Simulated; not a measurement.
Species: H5BSi2, SMILES `B[SiH]=[SiH2]` (charge 0, multiplicity 1), formula H₅BSi₂.

Task: How many basis functions does frozen-core CCSD(T)/cc-pVQZ // PBE-D3(BJ)/def2-TZVP run with an electronic-structure code use, how many core orbitals are frozen, and how many electrons are correlated?

Result: 323 basis functions and 11 frozen orbitals, which leaves 16 correlated electrons. Core time is of the order of minutes.
